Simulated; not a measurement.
# How far to go with the plane-wave cutoff: CuI (R3m, 2 atoms in the cell)

```
CuI
1.0
    0.00000     3.04013     3.04013
    3.04013     0.00000     3.04013
    3.04013     3.04013     0.00000
Cu I
1 1
Direct
  0.00475   0.00475   0.00475
  0.25000   0.25000   0.25000
```

Computed with PBEsol, default PAW files made with PBE (plane waves).

Base settings: basis.ecutwfc = 420 eV; kpoints.mp_grid.grid = 7 7 7; hamiltonian.xc = pbesol; hamiltonian.pseudopotentials = {kind: paw} (the program's default PAW files); scf.occupations.method = fermi_dirac; scf.occupations.width = 0.05 eV.

The second cell is the first with its lattice scaled by 0.98.

The mesh stays at the base's, so the ladder's end is converged at best in this setting alone.

The first pressure column holds the program's estimate of the finite-basis (Pulay) stress, which hides part of the cutoff error; the other is without it.

Only quantities that move along the ladder and can be compared are tabulated.

The count of work is k-points × plane waves × bands × iterations; it is no time. 

The starting cell has typed, rounded lattice constants, without a prior relaxation at this level. Its lattice was rescaled by up to half a per cent. One atom was moved a little off its site on purpose.

```tsv
basis.ecutwfc	free energy less the last step's (meV/atom)	energy of the compressed cell less the first (meV/atom)	pressure (GPa)	pressure without the Pulay estimate (GPa)	largest difference of a force vector from the last step's (eV/Å)	count of work / last
145 eV	100340.05	22.78	22.38	-2146.86	0.177	0.093
170 eV	37990.44	-129.41	7.58	-948.37	0.243	0.13
190 eV	17520.44	-272.87	-1.10	-486.84	0.001	0.13
210 eV	8089.66	-23.87	0.79	-251.50	0.020	0.16
230 eV	3702.92	-93.85	-2.13	-130.71	0.035	0.17
250 eV	1661.41	-40.67	-1.90	-68.13	0.024	0.17
295 eV	207.38	-17.82	-2.45	-14.39	0.001	0.18
335 eV	22.02	-16.84	-2.78	-4.44	0.001	0.18
380 eV	3.48	-17.49	-2.83	-2.90	0.000	0.23
420 eV	2.49	-17.53	-2.83	-2.88	0.000	0.26
460 eV	1.25	-17.50	-2.83	-2.88	0.000	0.30
505 eV	0.45	-17.52	-2.84	-2.85	0.000	0.35
565 eV	0.21	-17.53	-2.84	-2.84	0.000	0.41
630 eV	0.13	-17.54	-2.84	-2.84	0.000	0.48
735 eV	0.07	-17.54	-2.84	-2.84	0.000	0.64
840 eV	0.04	-17.54	-2.84	-2.84	0.000	0.76
1010 eV	0.00	-17.54	-2.84	-2.84	0.000	1.0
```

Coarsest basis.ecutwfc that holds the free energy within 5 meV/atom of the last step, with all finer ones: 380 eV, at 0.23 of the last step's count of work; the step before is off by 22 meV/atom.

Coarsest basis.ecutwfc that holds the energy of the compressed cell less the first within 1 meV/atom of the last step, with all finer ones: 295 eV, at 0.18 of the last step's count of work; the step before is off by 23 meV/atom.

Coarsest basis.ecutwfc that holds the forces within 0.005 eV/Å of the last step, with all finer ones: 295 eV, at 0.18 of the last step's count of work; the step before is off by 0.024 eV/Å.

The energy difference between the two cells stays within 1 meV/atom of the last step's from 295 eV on, the total only from 505 eV on: much of the error is common to both cells and cancels.

At the lowest cutoff the pressure without the Pulay estimate lies 2140 GPa under the last step's, the usual sign of Pulay stress in an incomplete plane-wave basis.

Keys are those of the program.
